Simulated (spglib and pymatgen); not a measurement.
Space group R-3, hexagonal axes (No. 148); a = 5.079 Å, b = 5.079 Å, c = 14.187 Å, α = 90.00°, β = 90.00°, γ = 120.00°

```json
[
 {"atom": "Ni", "site": "3a", "symmetry": "-3.", "x": "0.0000", "y": "0.0000", "z": "0.0000"},
 {"atom": "Pb", "site": "3b", "symmetry": "-3.", "x": "0.0000", "y": "0.0000", "z": "0.5000"},
 {"atom": "F", "site": "18f", "symmetry": "1", "x": "0.3546", "y": "0.0133", "z": "0.2522"}
]
```

### Question
List all atoms of the conventional cell.

### Answer
24 atoms, in fractional coordinates:

```
atom       x       y       z
----  ------  ------  ------
Ni    0.0000  0.0000  0.0000
Ni    0.3333  0.6667  0.6667
Ni    0.6667  0.3333  0.3333
Pb    0.0000  0.0000  0.5000
Pb    0.3333  0.6667  0.1667
Pb    0.6667  0.3333  0.8333
F     0.0080  0.6879  0.0811
F     0.0133  0.6587  0.7478
F     0.0213  0.3466  0.5855
F     0.3121  0.3200  0.0811
F     0.3200  0.0080  0.9189
F     0.3254  0.9787  0.5855
F     0.3413  0.3546  0.7478
F     0.3466  0.3254  0.4145
F     0.3546  0.0133  0.2522
F     0.6454  0.9867  0.7478
F     0.6534  0.6746  0.5855
F     0.6587  0.6454  0.2522
F     0.6746  0.0213  0.4145
F     0.6800  0.9920  0.0811
F     0.6879  0.6800  0.9189
F     0.9787  0.6534  0.4145
F     0.9867  0.3413  0.2522
F     0.9920  0.3121  0.9189
```

The structure is the DFT-relaxed one (GGA, GGA+U or r2SCAN) of Materials Project entry mp-20854. Analysis: spglib and pymatgen, 0.01 Å.
